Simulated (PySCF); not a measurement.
Gas-phase reaction: 2 GeCl4 + GeH3 + Cl = 3 GeHCl3

Energies from PySCF, thermal terms from the rigid-rotor harmonic-oscillator model, ideal gas at 1 bar. † marks an energy on the PBE0/def2-TZVP geometry and frequencies; other levels use their own. MP2 freezes the core. 6-31G* has spherical d functions here. Open shells (unrestricted): GeH3 (multiplicity 2), Cl (multiplicity 2, electronic degeneracy 6); the rest are closed-shell singlets. Spin-orbit splitting is ignored; it lowers the true energy and changes the entropy of Cl. Ge: all electrons, no relativistic terms. GeH3: computed as isolated molecules; such fragments, hydroxides, amides, oligomers or adducts are transient or little studied in the gas. MP2 isn't extrapolated to the basis-set limit; its ΔH°(298 K) is -393.7 kJ in def2-SVP and -431.9 kJ in def2-TZVPP. The harmonic model lacks anharmonicity and excited electronic states, which grow with temperature; levels with a mode under 35 cm⁻¹ are left out.

ΔH° and ΔS° at 298 K: BLYP/def2-TZVP† -405 kJ, -107 J/K; HF/6-31G* -316 kJ, -107 J/K; MP2/def2-TZVPP† -432 kJ, -107 J/K; PBE/def2-TZVP† -427 kJ, -107 J/K; PBE0/def2-TZVP -424 kJ, -107 J/K.

### Question
With the heat capacities included, give log10 K (1 bar) at 500, 600, 800, 1000, 1600 K from BLYP/def2-TZVP†, HF/6-31G*, MP2/def2-TZVPP†, PBE/def2-TZVP†, PBE0/def2-TZVP.

### Answer
| T (K) | BLYP/def2-TZVP† | HF/6-31G* | MP2/def2-TZVPP† | PBE/def2-TZVP† | PBE0/def2-TZVP |
|---|---|---|---|---|---|
| 500 | 36.7 | 27.4 | 39.5 | 39.0 | 38.6 |
| 600 | 29.6 | 21.9 | 31.9 | 31.5 | 31.2 |
| 800 | 20.8 | 15.0 | 22.5 | 22.2 | 22.0 |
| 1000 | 15.5 | 10.8 | 16.9 | 16.6 | 16.4 |
| 1600 | 7.5 | 4.6 | 8.4 | 8.2 | 8.1 |
